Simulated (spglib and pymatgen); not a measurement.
## Ni2Sn4Au in R-3m

Space group R-3m, hexagonal axes (No. 166); a = 4.2393 Å, b = 4.2393 Å, c = 26.6234 Å, α = 90.00°, β = 90.00°, γ = 120.00°

| atom | site | symmetry | x | y | z |
|---|---|---|---|---|---|
| Ni | 6c | 3m | 0.0000 | 0.0000 | 0.4006 |
| Sn | 6c | 3m | 0.0000 | 0.0000 | 0.2995 |
| Sn | 6c | 3m | 0.0000 | 0.0000 | 0.1110 |
| Au | 3b | -3m | 0.0000 | 0.0000 | 0.5000 |

All Sn atoms are moved by 0.15 Å along [001], the rest is kept.

Task: What space group results, and how do the sites split?

Result: Trigonal, point group 3m (order 6, from 12), Pearson symbol hR7. Sites in one of the equivalent settings:

Space group R3m, hexagonal axes (No. 160); a = 4.2393 Å, b = 4.2393 Å, c = 26.6234 Å, α = 90.00°, β = 90.00°, γ = 120.00°

| atom | site | symmetry | x | y | z |
|---|---|---|---|---|---|
| Ni | 3a | 3m | 0.0000 | 0.0000 | 0.4006 |
| Ni | 3a | 3m | 0.0000 | 0.0000 | 0.5994 |
| Sn | 3a | 3m | 0.0000 | 0.0000 | 0.3051 |
| Sn | 3a | 3m | 0.0000 | 0.0000 | 0.7061 |
| Sn | 3a | 3m | 0.0000 | 0.0000 | 0.1166 |
| Sn | 3a | 3m | 0.0000 | 0.0000 | 0.8947 |
| Au | 3a | 3m | 0.0000 | 0.0000 | 0.5000 |

Structure: Materials Project mp-568925, relaxed with DFT. Analysis: spglib and pymatgen, 0.01 Å.
